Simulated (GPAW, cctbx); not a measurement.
# Y3PbC: what bonding does to one electron reflection, worked out

Y3PbC, Pm-3m (no. 221), a = 4.9089 Å, b = 4.9089 Å, c = 4.9089 Å, α = 90.00°, β = 90.00°, γ = 90.00°.

```csv
atom,mult.,x,y,z
Pb1,1,0,0,0
Y1,3,0,1/2,1/2
C1,1,1/2,1/2,1/2
```

The structure was built from the perovskite structure type, with a starting volume within about 10 % of a database entry's, and then relaxed; it need not be the stable form.

A DFT run (GPAW, PBE, 550 eV, 5×5×5 k-points, Fermi–Dirac width 0.1 eV) gives the static X-ray structure factor of 011 as 45.794 e for the conventional cell; superposed free atoms give 45.273 e. **Problem.** Find the Fourier component V of the crystal potential and the two-beam extinction distance at 80 kV in both cases.

### 1. Geometry

The cell volume is Ω = 118.29 Å³ and d(011) = 3.4711 Å, so g = 1/d = 0.2881 Å⁻¹.

### 2. The nuclei

Electrons feel nuclei as well as electrons, so the nuclear charges are summed with the same phases.

Phase sums Σ exp(2πi h·x), turned so that the total is real and positive: Pb +1.000, Y -1.000, C +1.000. Then F_Z = 82 × (+1.000) + 39 × (-1.000) + 6 × (+1.000) = 49.00 e. The electron term has the same sign for this reflection.

### 3. Mott–Bethe

Poisson's equation, term by term, gives V = (e/4πε₀)(F_Z − F)/(πΩg²), with e/4πε₀ = 14.3996 V Å.

The prefactor is 14.3996 × 3.4711²/(π × 118.29) = 0.46685 V per electron. Free atoms: (49.00 − 45.273) × 0.46685 = 1.740 V. Crystal: (49.00 − 45.794) × 0.46685 = 1.497 V. F changes by +1.15 % and V by -14.0 %: the same 0.52 e is measured against F_Z − F = 3.7 e in place of F = 45.3 e.

### 4. Extinction distance

In the two-beam case ξ = 1/(λU) with U = 2γm₀eV/h², that is ξ = 150.41 V Å²/(γλV).

At 80 kV, λ = 0.04176 Å and γ = 1.1566. Free atoms: ξ = 1790 Å. Crystal: ξ = 2081 Å. The thickness fringes go as sin²(πt/ξ), so the two patterns slip by a quarter of a period when t|1/ξ₁ − 1/ξ₀| = 1/4, at t ≈ 320 nm. Thermal motion, absorption and many-beam coupling, left out here, change a real pattern.

### 5. Answer

V(011) is 1.50 V against 1.74 V, and ξ is 2081 against 1790 Å. Limits: static atoms, two beams.

Wall times of the underlying runs (Y3PbC), on shared hosts:

| program | run | level | atoms | k-mesh | cutoff | hardware | wall time |
| --- | --- | --- | --- | --- | --- | --- | --- |
| GPAW | relaxation | PBE | 5 | 4×4×4 | 670 eV | 4 MPI ranks of Intel Xeon at 2.60GHz (Ice Lake) | 27 s |
| GPAW | SCF and density | PBE | 5 | 5×5×5 | 550 eV | 4 MPI ranks of Intel Xeon at 2.60GHz (Ice Lake) | 12 s |
| cctbx | structure factors | – | – | – | – | 1 thread of Intel Xeon at 2.60GHz (Ice Lake) | 0.25 s |

Each time is that of one step. Some steps read the files of earlier runs, which need not all be listed here.

[Outputs are excerpts: Python notices, other lines and further rows are left out; steps that failed or that the build refused (PBEsol, TPSS) are not shown.]

[Logs are printed without paths, hosts, clocks, repeated set-up lines and the standing remarks that a program may print on its own settings, such as how far it seeks lower states.]
